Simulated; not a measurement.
Related cells compared by their density of states at the Fermi level.

Cell A: TiN (rock salt, Fm-3m), 16 atoms in the cell, the relaxed perfect crystal repeated, atoms not moved again; spin state with PBE: run without spin, k-point mesh 6×6×6 on the run's own vectors.

Cell B: a supercell of 16 sites of TiN (rock salt, Fm-3m) with one empty N site amid 6 Ti; an odd number of electrons; spin state with PBE: no moments, k-point mesh 6×6×6.
```yaml
crystal:
  lattice:
    - [6.00598, 0.00000, 0.00000]
    - [3.00299, 5.20133, 0.00000]
    - [3.00299, 1.73378, 4.90387]
  atoms:
    - { symbol: Ti, position: [0.99310, 0.99310, 0.00690] }
    - { symbol: N, position: [0.25000, 0.25001, 0.25000] }
    - { symbol: Ti, position: [0.00000, 0.00000, 0.50000] }
    - { symbol: Ti, position: [0.99310, 0.50690, 0.00690] }
    - { symbol: N, position: [0.25000, 0.75000, 0.25000] }
    - { symbol: Ti, position: [0.99310, 0.50690, 0.49310] }
    - { symbol: N, position: [0.25000, 0.75000, 0.75001] }
    - { symbol: Ti, position: [0.50690, 0.99310, 0.00690] }
    - { symbol: N, position: [0.75000, 0.25000, 0.24999] }
    - { symbol: Ti, position: [0.50690, 0.99309, 0.49310] }
    - { symbol: N, position: [0.75000, 0.25000, 0.75001] }
    - { symbol: Ti, position: [0.50000, 0.50000, 0.00000] }
    - { symbol: N, position: [0.75001, 0.75000, 0.24999] }
    - { symbol: Ti, position: [0.50690, 0.50691, 0.49310] }
    - { symbol: N, position: [0.75000, 0.74999, 0.75001] }
```

Computed with an electronic-structure code (plane waves, PAW), its PAW set soft_1, cutoff 420 eV, 500 eV for r2SCAN. The structures are at rest with PBE, within the held lattices; other levels are single points on them. Neutral cells; Fermi-Dirac smearing of at most 0.05 eV in the solids, energies taken to zero width. The lattices are those relaxed with PBE, so at other levels the solids can be strained, which adds to the spread. The structures are the rest points that the relaxations reached, not proven lowest. No correction for cell size. A dispersion term ran beside these levels; it doesn't touch the electrons. Both spins, broadened by a Gaussian of 0.2 eV on the run's mesh.

Problem. Predict the density of states at the Fermi level (states/eV per atom) of each cell with PBE.

Solution. 
| system | PBE |
|---|---|
| A | 0.41 |
| B | 0.52 |

With PBE the value of B exceeds that of A by 0.11 states/eV per atom.

Problem. Does the picture change with the functional?

Solution. 
| cell | r2SCAN |
|---|---|
| A | 0.40 |
| B | 0.50 |

With r2SCAN the value of B exceeds that of A by 0.1 states/eV per atom.

The program is an electronic-structure code.
